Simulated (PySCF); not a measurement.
Gas-phase reaction: H₂SiNH + Si₂H₆ = trisilylamine

Method: PySCF energies plus ideal-gas RRHO corrections (1 bar). † marks an energy on the PBE0/def2-TZVP geometry and frequencies; other levels use their own. MP2 and CCSD(T) freeze the core. 6-31G* has spherical d functions here. All species are closed-shell singlets. B3LYP is the form with VWN-RPA correlation. H₂SiNH: computed as isolated molecules; such fragments, hydroxides, amides, oligomers or adducts are transient or little studied in the gas. MP2 isn't extrapolated to the basis-set limit; its ΔH°(298 K) is -322.4 kJ in def2-SVP and -331.9 kJ in def2-TZVPP. CCSD(T) isn't extrapolated to the basis-set limit. The harmonic model lacks anharmonicity and excited electronic states, which grow with temperature; levels with a mode under 35 cm⁻¹ are left out. Internal rotation in Si₂H₆, trisilylamine is treated as a harmonic vibration of one conformer, which makes the entropy rough. Warning, large T1 diagnostic: H₂SiNH (CCSD(T)/def2-SVP†).

ΔH° and ΔS° at 298 K: B3LYP/6-31G* -284 kJ, -150 J/K; B3LYP/def2-TZVP† -291 kJ, -153 J/K; BLYP/def2-TZVP† -257 kJ, -153 J/K; CCSD(T)/def2-SVP† -308 kJ, -153 J/K; HF/6-31G* -342 kJ, -159 J/K; MP2/def2-SVP† -322 kJ, -153 J/K.

**Question.** With the heat capacities included, give log10 K (1 bar) at 500, 800, 1000, 1200, 1600 K from B3LYP/6-31G*, B3LYP/def2-TZVP†, BLYP/def2-TZVP†, CCSD(T)/def2-SVP†, HF/6-31G*, MP2/def2-SVP†.

**Answer.** 
```json
[
 {"T (K)": "500", "B3LYP/6-31G*": "21.8", "B3LYP/def2-TZVP†": "22.4", "BLYP/def2-TZVP†": "18.9", "CCSD(T)/def2-SVP†": "24.2", "HF/6-31G*": "27.5", "MP2/def2-SVP†": "25.7"},
 {"T (K)": "800", "B3LYP/6-31G*": "10.7", "B3LYP/def2-TZVP†": "11.0", "BLYP/def2-TZVP†": "8.8", "CCSD(T)/def2-SVP†": "12.1", "HF/6-31G*": "14.1", "MP2/def2-SVP†": "13.1"},
 {"T (K)": "1000", "B3LYP/6-31G*": "7.1", "B3LYP/def2-TZVP†": "7.3", "BLYP/def2-TZVP†": "5.5", "CCSD(T)/def2-SVP†": "8.2", "HF/6-31G*": "9.6", "MP2/def2-SVP†": "8.9"},
 {"T (K)": "1200", "B3LYP/6-31G*": "4.6", "B3LYP/def2-TZVP†": "4.8", "BLYP/def2-TZVP†": "3.4", "CCSD(T)/def2-SVP†": "5.6", "HF/6-31G*": "6.7", "MP2/def2-SVP†": "6.2"},
 {"T (K)": "1600", "B3LYP/6-31G*": "1.7", "B3LYP/def2-TZVP†": "1.8", "BLYP/def2-TZVP†": "0.7", "CCSD(T)/def2-SVP†": "2.3", "HF/6-31G*": "3.1", "MP2/def2-SVP†": "2.8"}
]
```
